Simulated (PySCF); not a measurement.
The group X on SiH2(OH)-X is varied. Isolated molecules, 0 K electronic values unless said otherwise. One relaxed conformer stands for each flexible species; it need not be the lowest. Strings in code marks are SMILES.

Quantity: vertical ionisation energy (energy after one electron is removed minus that of the parent at the parent's geometry), in eV.

Case: `CO[SiH2]O` (C–O–Si–O torsion -164°, O–Si–O–H torsion 56°). Geometry of `CO[SiH2]O` (neutral, multiplicity 1, Å):

```xyz
10

C     -1.4545    -0.5161     0.4348
O     -0.0876    -0.2277     0.6064
Si     0.8233     0.5933    -0.4796
O      2.4022     0.3515    -0.1360
H     -1.7294    -1.3095     1.1322
H     -1.6737    -0.8581    -0.5839
H     -2.0747     0.3612     0.6480
H      0.6234     2.0582    -0.3869
H      0.4550     0.1003    -1.8382
H      2.7159    -0.5532    -0.1019
```

Question: Give the vertical ionisation energy (energy after one electron is removed minus that of the parent at the parent's geometry) at the level minus the HOMO energy of PBE0-D4/def2-TZVP (PySCF).

Answer: 8.15 eV.
